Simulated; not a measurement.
## Worked example: self-consistent single point of a (100) slab of GePd (parent structure as set up here; 8 atoms in the cell) in the unnamed code

Method: PBE (plane waves, PAW; the unnamed code).

Input:

Input for the unnamed code:
```yaml
crystal:
  lattice:
    - [3.437587, 0.000000, 0.000000]
    - [0.000000, 3.354915, 0.000000]
    - [0.000000, 0.000000, 23.923400]
  atoms:
    - { symbol: Ge, position_ang: [0.581901, 1.685855, 7.014054] }
    - { symbol: Ge, position_ang: [2.293517, 1.671375, 9.963785] }
    - { symbol: Ge, position_ang: [0.562386, 1.666765, 12.959067] }
    - { symbol: Ge, position_ang: [2.327281, 1.657425, 15.942937] }
    - { symbol: Pd, position_ang: [2.268811, -0.001667, 8.012306] }
    - { symbol: Pd, position_ang: [0.564362, 0.010773, 10.956415] }
    - { symbol: Pd, position_ang: [2.289808, 0.005136, 13.955524] }
    - { symbol: Pd, position_ang: [0.570571, 0.014168, 16.889418] }
basis:
  ecutwfc: 420.0
kpoints:
  mp_grid: { grid: [7, 7, 1] }
hamiltonian:
  xc: pbe
  pseudopotentials: { kind: paw }
scf:
  occupations: { method: fermi_dirac, width: 0.1 }
output:
  forces: true
  eigenvalues: true
  stress: true
```

Output (repeated stretches shortened):

```
WARN dft: RAYON_NUM_THREADS=1 ignored (pool sized by the plan → 1); use --threads N
Pseudopotentials: kind: paw
Pseudopotential: Ge, paw, valence charge 14
Pseudopotential: Pd, paw, valence charge 18
Crystal: 8 atoms, lattice volume = 275.904 Å³
Basis set: ecut = 420 eV, 5395 PW (Γ), exchange–correlation on 48×48×320 points (8 copies of the dense FFT grid, shifted against one another)
Bands: 77, of which v1, the nominal top of the filled ones, is band 64 counted from 1 (63 counted from 0)
Symmetry: 1 space group operations
Space group: P1 (ITA 1), of the structure as read, at distance tolerance 6.5e-5 Å
k-points: 25 of 49 (time reversal used)
Initial density: superposition of atomic densities (neutral atoms: chi_scale 0, normalization atom), corrected by the library's trained network
Initial wavefunctions: pseudopotential atomic-orbital guess
Eigensolver: davidson
Functional: x = pbe(κ = 0.804, μ = 0.2195149727645171), c = pbe(β = 0.06672455060314922)
SCF iter   1: F=—  HF=-45072.369195 eV  |F-HF|=—  |Δ(HF+E_count)|=         —  Δρ=4.22e-3  dr2=6.22e-1  ethr=1.77e-3  ⟨swp⟩=7.4  Hψ=7732  notcnv=0  defer=31
all-band conjugate gradients solve this SCF's bands
preconditioner: auto → LDOS
SCF iter   2: F=—  HF=-45072.349366 eV  |F-HF|=—  |Δ(HF+E_count)|=   1.98e-2  Δρ=2.04e-3  dr2=1.10e-1  ethr=4.86e-4  ⟨swp⟩=2.0  Hψ=2378  notcnv=0  defer=47
SCF iter   3: F=—  HF=-45072.341529 eV  |F-HF|=—  |Δ(HF+E_count)|=   7.84e-3  Δρ=7.70e-4  dr2=4.29e-3  ethr=8.60e-5  ⟨swp⟩=2.0  Hψ=2635  notcnv=0  defer=47
SCF iter   4: F=—  HF=-45072.340919 eV  |F-HF|=—  |Δ(HF+E_count)|=   6.10e-4  Δρ=2.16e-4  dr2=1.73e-4  ethr=3.35e-6  ⟨swp⟩=2.0  Hψ=2662  notcnv=0  defer=47
SCF iter   5: F=—  HF=-45072.340899 eV  |F-HF|=—  |Δ(HF+E_count)|=   1.98e-5  Δρ=4.69e-5  dr2=9.14e-6  ethr=1.35e-7  ⟨swp⟩=3.1  Hψ=3518  notcnv=0  defer=47
SCF iter   6: F=—  HF=-45072.341097 eV  |F-HF|=—  |Δ(HF+E_count)|=   1.98e-4  Δρ=1.57e-5  dr2=9.54e-7  ethr=7.14e-9  ⟨swp⟩=2.0  Hψ=3136  notcnv=0  defer=47
SCF iter   7: F=—  HF=-45072.341098 eV  |F-HF|=—  |Δ(HF+E_count)|=   3.20e-7  Δρ=5.51e-6  dr2=1.29e-7  ethr=7.81e-11  ⟨swp⟩=14.3  Hψ=9176  notcnv=0
SCF iter   8: F=-45072.341098 eV  HF=-45072.341098 eV  |F-HF|=7.87e-9  |Δ(HF+E_count)|=   2.47e-8  Δρ=2.06e-6  dr2=1.53e-8  ethr=7.81e-11  ⟨swp⟩=5.8  Hψ=6609  notcnv=0
SCF 1 converged in 8 iterations: F = -45072.341098 eV  dr2 = 1.53e-8
SCF converged after 8 iterations
Free energy (F): -45072.341098 eV
Harris-Foulkes:  -45072.341098 eV  (|F-HF|=7.87e-9)
Internal energy: -45072.240869 eV  (E = F + TS)
E sigma→0 (E₀):  -45072.290983 eV
Entropy (-TS):   -0.100229 eV (-12.529 meV/atom)
Fermi energy:    5.106573 eV
--- Per-component energies (eV) ---
  E_band       = -2454.706787
  E_kinetic    = 2498.991640
  E_local      = -150919.993830  (includes V_loc(G=0)·N_el)
  E_nonlocal   = 2537.666043
  E_hartree    = 73546.944282
  E_xc         = -974.900460
  E_vxc        = -1101.899871  (∫ρ·V_xc dr)
  E_paw        = -23077.624021  (= ΣΔE_a)
  E_vpaw       = -2563.344656  (= ΣTr[D̂ρ^β])
  E_aug_tail   = 0.002015  (compensation charges beyond the density's cutoff)
  E_ewald      = 51316.673463
  E_smearing   = -0.100229  (= −TS)
  E_closure    = -0.000000  (closes the sum)
  Σ components = -45072.341098   (vs F -45072.341098, Δ=0.00e0)
--- Forces (eV/Å), atoms counted from 1 ---
  atom   1  Ge    -0.11256131    -0.02984874    -0.36128526
  atom   2  Ge    -0.04659284     0.05091358    -0.19487863
  atom   3  Ge     0.03593926     0.05663994     0.00763792
  atom   4  Ge    -0.13217906     0.13615356     0.77922279
  atom   5  Pd     0.11307148     0.01221055     0.42243564
  atom   6  Pd     0.03950489    -0.05727208     0.18389745
  atom   7  Pd    -0.02852277    -0.06664518     0.00005528
  atom   8  Pd     0.13134257    -0.10215319    -0.83707019
  max |Σ_I F_I| component: 1.50e-5 eV/Å
--- Stress (GPa, compression-positive) ---
       -1.426089      -0.013879       0.153109
       -0.013879      -1.471939       0.010202
        0.153109       0.010202      -0.401535
  P = ⅓ Tr σ = -1.0999 GPa (-10.999 kbar)
  The stress holds the Pulay correction. Without it, at fixed plane waves, as pw.x and ABINIT print it: P = -1.1269 GPa
--- Band table (eV; the first three rows and the last of 25) ---
  k-point 0: bands = ["-79.9453", "-79.8696", "-79.7780", "-79.0705", "-45.7837", "-45.7107", "-45.6514", "-45.6266", "-45.5820", "-45.5771", "-45.5618", "-45.5145", "-45.4645", "-44.9306", "-44.9088", "-44.6322", "-19.9434", "-19.9282", "-19.9208", [...]
  k-point 1: bands = ["-79.9451", "-79.8694", "-79.7778", "-79.0703", "-45.7883", "-45.7153", "-45.6510", "-45.6262", "-45.5865", "-45.5768", "-45.5614", "-45.5141", "-45.4642", "-44.9303", "-44.9132", "-44.6319", "-19.9431", "-19.9287", "-19.9202", [...]
  k-point 2: bands = ["-79.9446", "-79.8689", "-79.7774", "-79.0699", "-45.7985", "-45.7255", "-45.6501", "-45.6254", "-45.5968", "-45.5760", "-45.5604", "-45.5131", "-45.4634", "-44.9298", "-44.9229", "-44.6310", "-19.9426", "-19.9297", "-19.9251", [...]
  k-point 24: bands = ["-79.9444", "-79.8687", "-79.7772", "-79.0697", "-45.7870", "-45.7140", "-45.6497", "-45.6422", "-45.5929", "-45.5853", "-45.5595", "-45.5140", "-45.4794", "-44.9468", "-44.9120", "-44.6305", "-19.9376", "-19.9270", [...]
```

The run converged in 8 iterations.

The starting cell was generated: these elements placed on a structure prototype, without a prior relaxation; it need not be a known phase or ordering of this composition. The slab is cut from that crystal, and its faces are unrelaxed. Its atoms were displaced at random. Spin polarisation is off. The two faces of this cut differ, and no dipole correction was used.

Cost on one core of a shared machine: roughly 40 s.
